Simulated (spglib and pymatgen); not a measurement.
Data:

```
BaGe3
1.0
   -3.96270     3.96270     6.46614
    3.96270    -3.96270     6.46614
    3.96270     3.96270    -6.46614
Ba Ge
4 12
Direct
  0.82620   0.82620   0.00000
  0.17380   0.17380   0.00000
  0.25000   0.75000   0.50000
  0.75000   0.25000   0.50000
  0.34002   0.00000   0.34002
  0.65998   0.00000   0.65998
  0.00000   0.65998   0.65998
  0.00000   0.34002   0.34002
  0.22040   0.22040   0.63674
  0.77960   0.77960   0.36326
  0.22040   0.58366   0.00000
  0.77960   0.41634   0.00000
  0.58366   0.58366   0.36326
  0.41634   0.41634   0.63674
  0.58366   0.22040   0.00000
  0.41634   0.77960   0.00000
```

Q: What is the symmetry of this crystal? Give space group, standard cell and sites.

A: Tetragonal, point group 4/mmm, Pearson symbol tI32; the primitive cell holds 16 atoms. Sites, in one of the equivalent choices of origin:

Space group I4/mmm (No. 139); a = 7.925 Å, b = 7.925 Å, c = 12.932 Å, α = 90.00°, β = 90.00°, γ = 90.00°

```
atom  site  symmetry       x       y       z
----  ----  --------  ------  ------  ------
Ba      4e       4mm  0.0000  0.0000  0.1738
Ba      4d      -4m2  0.0000  0.5000  0.2500
Ge      8i      m2m.  0.0000  0.3400  0.0000
Ge     16m       ..m  0.3184  0.3184  0.0980
```

Coordinates from mp-1105500 of the Materials Project (computed, not measured). Analysis: spglib and pymatgen, 0.01 Å.
